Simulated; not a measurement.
Unnamed-code run on Hf (P-3m1, 2 atoms in the cell): self-consistent single point.

Method of the run: PBE, harder PAW files (source: dft) (plane waves; the unnamed code).

The change in words: lattice scaled by 0.98; basis.ecutwfc: 420 eV → 440 eV; hamiltonian.pseudopotentials: {kind: paw} (the program's default PAW files) → {kind: paw, source: dft}. Reference geometry:
```yaml
crystal:
  lattice:
    - [1.60298, -2.77643, 0.00000]
    - [1.60298, 2.77643, 0.00000]
    - [0.00000, 0.00000, 5.07525]
  atoms:
    - { symbol: Hf, position: [0.33333, 0.66667, 0.25985] }
    - { symbol: Hf, position: [0.66667, 0.33333, 0.75000] }
```

Reference input (self-consistent single point, DFT, PBE, plane waves, PAW files): basis.ecutwfc = 420 eV; kpoints.mp_grid.grid = 12 12 7; hamiltonian.xc = pbe; hamiltonian.pseudopotentials = {kind: paw} (the program's default PAW files); scf.occupations.method = fermi_dirac; scf.occupations.width = 0.1 eV. This run's input differs from it in these lines:

Input for the unnamed code:
```diff
@@ -3,5 +3,5 @@
   lattice:
-    - [1.60297500, -2.77643400, 0.00000000]
-    - [1.60297500, 2.77643400, 0.00000000]
-    - [0.00000000, 0.00000000, 5.07525000]
+    - [1.57091600, -2.72090500, 0.00000000]
+    - [1.57091600, 2.72090500, 0.00000000]
+    - [0.00000000, 0.00000000, 4.97374500]
   atoms:
@@ -10,3 +10,3 @@
 basis:
-  ecutwfc: 420.0 eV
+  ecutwfc: 440.0 eV
 kpoints:
@@ -17,4 +17,4 @@
   pseudopotentials:
-    paw: { folder: ./paw }
     kind: paw
+    source: dft
 scf:
```

Log, with long lists cut:

```
SCF iter   1: F=—  HF=-31475.191399 eV  |F-HF|=—  |Δ(HF+E_count)|=         —  Δρ=3.62e-2  dr2=6.77e-1  ethr=3.10e-3  ⟨swp⟩=4.2  Hψ=11652  notcnv=0
all-band conjugate gradients solve this SCF's bands
preconditioner: auto → Kerker (q_TF=auto, 2.821 Å⁻¹)
SCF iter   2: F=—  HF=-31475.052136 eV  |F-HF|=—  |Δ(HF+E_count)|=   1.39e-1  Δρ=2.26e-2  dr2=2.48e-1  ethr=1.30e-3  ⟨swp⟩=3.0  Hψ=7352  notcnv=0
   [... lines left out ...]
SCF iter   7: F=—  HF=-31474.968672 eV  |F-HF|=—  |Δ(HF+E_count)|=   3.68e-7  Δρ=2.34e-5  dr2=2.33e-7  ethr=6.54e-9  ⟨swp⟩=2.0  Hψ=6491  notcnv=0
SCF iter   8: F=-31474.968672 eV  HF=-31474.968672 eV  |F-HF|=4.54e-9  |Δ(HF+E_count)|=   2.76e-8  Δρ=4.50e-6  dr2=9.32e-9  ethr=1.92e-10  ⟨swp⟩=4.5  Hψ=12663  notcnv=0
the search or the solves at the SCF's close seem to have found levels that the self-consistency loop had missed (the run counts 1) …
SCF 1 converged in 8 iterations: F = -31474.968672 eV  dr2 = 9.32e-9
Free energy (F): -31474.968672 eV
Internal energy: -31474.914781 eV  (E = F + TS)
E sigma→0 (E₀):  -31474.941726 eV
Entropy (-TS):   -0.053891 eV (-26.945 meV/atom)
Fermi energy:    19.448416 eV
--- Forces (eV/Å), atoms counted from 1 ---
  atom   1  Hf     0.00000000     0.00000000    -0.25385003
  atom   2  Hf     0.00000000    -0.00000000     0.25385003
--- Stress (GPa, compression-positive) ---
        6.964804       0.000000      -0.000000
        0.000000       6.964804       0.000000
        0.000000       0.000000       7.467354
  P = ⅓ Tr σ = 7.1323 GPa (71.323 kbar)
  The stress holds the Pulay correction. Without it, at fixed plane waves, as pw.x and ABINIT print it: P = 6.6339 GPa
```

The run converged in 8 iterations. Against the reference run the pressure goes from -0.09 to 7.13 GPa and the largest force goes from 0.174 to 0.254 eV/Å.

The starting cell has typed, rounded lattice constants, without a prior relaxation at this level. Its lattice was rescaled by up to half a per cent. One atom was moved a little off its site on purpose. For this run, on top of that: lattice scaled by 0.98. The unnamed code's pressure includes its estimate of the finite-basis (Pulay) stress. The cutoff lies below the one recommended for these files.
